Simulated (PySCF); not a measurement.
Gas-phase reaction: 2 GaCl2 + Cl2 → 2 GaCl3

Method: PySCF energies plus ideal-gas RRHO corrections (1 bar). † marks an energy on the PBE0/def2-TZVP geometry and frequencies; other levels use their own. 6-31G* has spherical d functions here. Open shells (unrestricted): GaCl2 (multiplicity 2); the rest are closed-shell singlets. Ga: all electrons, no relativistic terms. GaCl2: computed as isolated molecules; such fragments, hydroxides, amides, oligomers or adducts are transient or little studied in the gas. The harmonic model lacks anharmonicity and excited electronic states, which grow with temperature; levels with a mode under 35 cm⁻¹ are left out. Soft modes under 120 cm⁻¹ make the harmonic entropy rough for GaCl2.

```
level              ΔE electronic, kJ  ΔH°(298 K), kJ  ΔS°(298 K), J/K  ΔG°(800 K), kJ
-----------------  -----------------  --------------  ---------------  --------------
HF/6-31G*                       -553            -548             -178            -409
M06-2X/def2-TZVP†               -582            -577             -176            -439
PBE/def2-SVP                    -557            -552             -177            -413
r2SCAN/def2-TZVP†               -571            -566             -176            -428
LDA/def2-TZVP†                  -577            -572             -176            -434
```
ΔH° is lowest at M06-2X/def2-TZVP† and highest at HF/6-31G*. No reference value is set beside these.
